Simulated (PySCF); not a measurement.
Gas-phase reaction: Sn(OH)₂ + 2 SnF₄ + HF → 3 SnHF₃ + 2 O

Energies from PySCF, thermal terms from the rigid-rotor harmonic-oscillator model, ideal gas at 1 bar. † marks an energy on the PBE0/def2-TZVP geometry and frequencies. CCSD(T) freezes the core. Open shells (unrestricted): O (multiplicity 3); the rest are closed-shell singlets. Spin-orbit splitting is ignored; it lowers the true energy and changes the entropy of O. Sn: scalar-relativistic def2 core potential, no spin-orbit coupling. Sn(OH)₂, SnHF₃: computed as isolated molecules; such fragments, hydroxides, amides, oligomers or adducts are transient or little studied in the gas. CCSD(T) isn't extrapolated to the basis-set limit.

PBE0/def2-QZVP† gives ΔH°(298 K) = 905 kJ.

### Question
What do ωB97X-V/def2-TZVP†, CCSD(T)/def2-SVP†, PBE/def2-TZVP† give?

### Answer
ωB97X-V/def2-TZVP†: 884 kJ; CCSD(T)/def2-SVP†: 790 kJ; PBE/def2-TZVP†: 969 kJ. For scale, ΔH°(298 K) is 905 kJ at this level, 900 kJ at ωB97M-V/def2-TZVP†, and runs from 443 to 1584 kJ over the 18 levels computed.
